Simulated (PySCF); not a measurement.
Computed with TPSSh-D3(BJ)/def2-TZVP // PBE-D3(BJ)/def2-SVP (PySCF 2.14.0). Isolated molecules, 0 K electronic values unless said otherwise. 

Reference species: [Ta(F)5] (neutral, multiplicity 1).

```yaml
mean_distance_from_the_central_atom_to_its_bonded_neighbours: 1.881 Å
HOMO: -11.12 eV
charge on the central atom (Mulliken): 1.76 e
```

After one change: the mean distance from the central atom to its bonded neighbours rises by 0.184 Å; the HOMO rises by 3.94 eV; the charge on the central atom (Mulliken) falls by 0.43 e.

Problem. Which change was made? The new species is one of these.
A. [Ta(F)2(CH3)3]
B. [Ta(F)(CH3)4]
C. [Ta(CH3)5]
D. [Ta(F)4(CH3)]

Solution. A, [Ta(F)2(CH3)3]
